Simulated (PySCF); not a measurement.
Gas-phase reaction: 3 InH₂Cl + In₂O → 4 InH + H₂O + InCl₃

Energies from PySCF, thermal terms from the rigid-rotor harmonic-oscillator model, ideal gas at 1 bar. † marks an energy on the PBE0/def2-TZVP geometry and frequencies. MP2 and CCSD(T) freeze the core. All species are closed-shell singlets. In: scalar-relativistic def2 core potential, no spin-orbit coupling. InH₂Cl, InH: computed as isolated molecules; such fragments, hydroxides, amides, oligomers or adducts are transient or little studied in the gas. MP2 isn't extrapolated to the basis-set limit. CCSD(T) isn't extrapolated to the basis-set limit. Warning, large T1 diagnostic: In₂O (CCSD(T)/def2-TZVPP†).

r2SCAN/def2-TZVP† gives ΔH°(298 K) = 313 kJ.

Task: What do MP2/def2-TZVPP†, CCSD(T)/def2-SVP†, CCSD(T)/def2-TZVPP† give?

Result: MP2/def2-TZVPP†: 295 kJ; CCSD(T)/def2-SVP†: 249 kJ; CCSD(T)/def2-TZVPP†: 269 kJ. For scale, ΔH°(298 K) is 313 kJ at this level, 285 kJ at ωB97M-V/def2-TZVP†, and runs from 154 to 352 kJ over the 18 levels computed.
